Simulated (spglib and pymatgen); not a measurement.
Space group P6₃/mmc (No. 194); a = b = 4.900 Å, c = 5.936 Å, α = β = 90.00°, γ = 120.00°

```json
[
 {"atom": "Zr", "site": "2a", "symmetry": "-3m.", "x": "0.0000", "y": "0.0000", "z": "0.0000"},
 {"atom": "Zr", "site": "2d", "symmetry": "-6m2", "x": "0.6667", "y": "0.3333", "z": "0.2500"},
 {"atom": "Al", "site": "2c", "symmetry": "-6m2", "x": "0.3333", "y": "0.6667", "z": "0.2500"}
]
```

All Al atoms are moved by 0.15 Å along [100], the rest is kept.

Which space group has the crystal after this change?

Orthorhombic, point group mm2 (order 4, from 24), Pearson symbol oS12. (No energy is implied.) Sites in one of the equivalent settings:

Space group Ama2 (No. 40); a = 5.936 Å, b = 8.487 Å, c = 4.900 Å, α = 90.00°, β = 90.00°, γ = 90.00°

```
atom  site  symmetry       x       y       z
----  ----  --------  ------  ------  ------
Zr      4a       ..2  0.0000  0.0000  0.0000
Zr      4b       m..  0.2500  0.3333  0.0000
Al      4b       m..  0.2500  0.1667  0.5306
```

Coordinates from mp-2557 of the Materials Project (computed, not measured). Analysis: spglib and pymatgen, 0.01 Å.
